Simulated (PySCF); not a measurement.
Gas-phase reaction: Ge(CH3)4 + 2 CO → GeO + C4H8 (isobutene) + C2H4O (ethylene oxide)

Computed with PySCF and rigid-rotor harmonic-oscillator thermochemistry at 1 bar. † marks an energy on the PBE0/def2-TZVP geometry and frequencies; other levels use their own. MP2 and CCSD(T) freeze the core. All species are closed-shell singlets. B3LYP is the form with VWN-RPA correlation. Ge: all electrons, no relativistic terms. MP2 isn't extrapolated to the basis-set limit; its ΔH°(298 K) is 246.6 kJ in def2-SVP and 251.9 kJ in def2-TZVPP. CCSD(T) isn't extrapolated to the basis-set limit. The harmonic model lacks anharmonicity and excited electronic states, which grow with temperature; levels with a mode under 35 cm⁻¹ are left out. Internal rotation in Ge(CH3)4, C4H8 (isobutene) is treated as a harmonic vibration of one conformer, which makes the entropy rough. Warning, large T1 diagnostic: GeO (CCSD(T)/def2-SVP†).

ΔH° and ΔS° at 298 K: B3LYP/def2-TZVP† 199 kJ, -17 J/K; BLYP/def2-TZVP† 174 kJ, -17 J/K; CCSD(T)/def2-SVP† 256 kJ, -17 J/K; M06-2X/def2-TZVP† 247 kJ, -17 J/K; MP2/def2-TZVPP† 252 kJ, -17 J/K; PBE/def2-SVP 142 kJ, -19 J/K.

Problem. With the heat capacities included, give log10 K (1 bar) at 600, 1000, 1600, 1800, 2500 K from B3LYP/def2-TZVP†, BLYP/def2-TZVP†, CCSD(T)/def2-SVP†, M06-2X/def2-TZVP†, MP2/def2-TZVPP†, PBE/def2-SVP.

Solution. 
```
T (K)  B3LYP/def2-TZVP†  BLYP/def2-TZVP†  CCSD(T)/def2-SVP†  M06-2X/def2-TZVP†  MP2/def2-TZVPP†  PBE/def2-SVP
-----  ----------------  ---------------  -----------------  -----------------  ---------------  ------------
600               -18.6            -16.5              -23.6              -22.8            -23.2         -13.7
1000              -12.2            -10.9              -15.2              -14.7            -15.0          -9.2
1600               -8.7             -7.9              -10.6              -10.3            -10.4          -6.8
1800               -8.1             -7.3               -9.7               -9.5             -9.6          -6.4
2500               -6.7             -6.1               -7.8               -7.7             -7.8          -5.4
```
